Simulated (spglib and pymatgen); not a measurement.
Film: Ni(BW)3, Cmcm (No. 63), a = 3.1931 Å, b = 8.4071 Å, c = 10.7378 Å, α = β = γ = 90.00°.

Substrate: GaN, P6₃mc (No. 186), a = b = 3.1889 Å, c = 5.1924 Å, α = β = 90.00°, γ = 120.00°; face (100).

**Question.** How well do low-index faces of Ni(BW)3 match GaN (100)? Give a small common cell within about 3 % in length and 1 % in angle.

**Answer.** One answer among several that fit: lattice matching after Zur and McGill, cells up to 250 Å², about 3 % in length and 1 % in angle, strain as put on the film; geometry alone, chemistry at the interface ignored.

| film face | film meshes | substrate meshes | area (Å²) | side 1 (Å) | side 2 (Å) | angle (°) | strain 1 (%) | strain 2 (%) |
|---|---|---|---|---|---|---|---|---|
| (100) | none | – | – | – | – | – | – | – |
| (010) | 5 | 10 | 165.6 | 10.89 | 15.90 | 73.1 | -2.8 | -0.4 |
| (001) | 6 | 5 | 82.8 | 3.19 | 25.96 | 90.0 | -0.1 | +2.9 |
| (110) | none | – | – | – | – | – | – | – |

GaN: Coordinates from mp-804 of the Materials Project (computed, not measured).

The structure is the DFT-relaxed one (GGA, GGA+U or r2SCAN) of Materials Project entry mp-1104181. (spglib and pymatgen; tolerance 0.01 Å.)
